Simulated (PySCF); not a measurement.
Na3, SMILES [Na][Na][Na] (connectivity only; charge and spin as stated), neutral, multiplicity 2.

Geometry optimised at B3LYP-D3(BJ)/def2-TZVP.

Calculation: PySCF with TDA-B3LYP/def2-TZVPD.

Vertical excitations. 

**Question.** Estimate the UV-visible absorptions. (Estimate from the structure and the level; the computed values follow.)

**Answer.** 
| state | energy (eV) | λ (nm) | f | main pairs |
|---|---|---|---|---|
| root 1 | 0.73 | 1692 | 0.019 | α HOMO→LUMO 93 % |
| root 2 | 1.32 | 939 | 0.000 | α HOMO→LUMO+1 99 % |
| root 3 | 1.34 | 922 | 0.007 | α HOMO→LUMO+2 49 %, β HOMO→LUMO 47 % |
| root 4 | 1.43 | 870 | 0.003 | α HOMO−1→LUMO 23 %, α HOMO→LUMO+3 15 %, β HOMO→LUMO+1 59 % |
| root 5 | 1.81 | 684 | 0.030 | α HOMO→LUMO+3 66 %, α HOMO−1→LUMO 32 % |
| root 6 | 1.90 | 651 | 0.594 | α HOMO→LUMO+2 38 %, α HOMO→LUMO+4 33 %, β HOMO→LUMO 20 % |
| root 7 | 1.94 | 638 | 0.029 | α HOMO→LUMO+5 38 %, α HOMO−1→LUMO+1 13 %, β HOMO→LUMO+2 45 % |
| root 8 | 2.29 | 542 | 0.529 | α HOMO→LUMO+4 60 %, α HOMO→LUMO+2 9 %, β HOMO→LUMO 19 % |
| root 9 | 2.29 | 542 | 0.078 | α HOMO→LUMO+5 53 %, α HOMO−1→LUMO+1 32 %, β HOMO→LUMO+2 12 % |
| root 10 | 2.34 | 529 | 0.027 | α HOMO−1→LUMO+2 26 %, α HOMO→LUMO+6 18 %, β HOMO→LUMO+3 45 % |
Unrestricted roots are not spin-pure.
